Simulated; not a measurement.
The structure below was handed to an optimiser as a first guess. [AlH3(NMe3)]+, multiplicity 2.

```xyz
17

Al     0.8408     1.2647     1.1542
H      2.3580     0.8326     0.8306
H      0.2883     2.5798     0.4974
H      0.2642     0.7974     2.5354
C      0.3539     0.1591    -1.4313
N     -0.0324    -0.1050    -0.1374
C     -1.4764     0.0586     0.0390
C      0.3326    -1.4368     0.3111
H     -0.1107    -0.5160    -2.1822
H      1.4138     0.0900    -1.4980
H      0.0357     1.1815    -1.6953
H     -1.7978    -0.1120     1.0845
H     -2.0790    -0.6068    -0.6041
H     -1.7300     1.1208    -0.2133
H     -0.1504    -2.2219    -0.2863
H      1.4088    -1.5251     0.2363
H      0.0806    -1.5610     1.3593
```
Charge +1, spin multiplicity 2.

Task: Where does a relaxation with PBE0/def2-TZVP, unrestricted as run take it?

Result: After 13 energy evaluations the energy has fallen by 1.37 eV and the intended bonds are there, in a shape that is four-coordinate with largest angles of 130° and 130°. The end point (Cs): minimum.

Final distances Al1–H2 1.670 Å, Al1–H3 1.556 Å, Al1–H4 1.670 Å, Al1–N6 1.948 Å; angles at Al1 48, 107, 107, 116, 130, 130°.

No other multiplicity that converged ends lower. At the end point <S²> = 0.75. Bonds are judged by distance (1.2 times the sum of covalent radii, 1.32 for bridging hydrogen, 1.5 where pieces are held stiffly; atoms across a flat four-ring of two O, N, S or halogen bridges, and doubly bridged s-block atoms, are not joined).
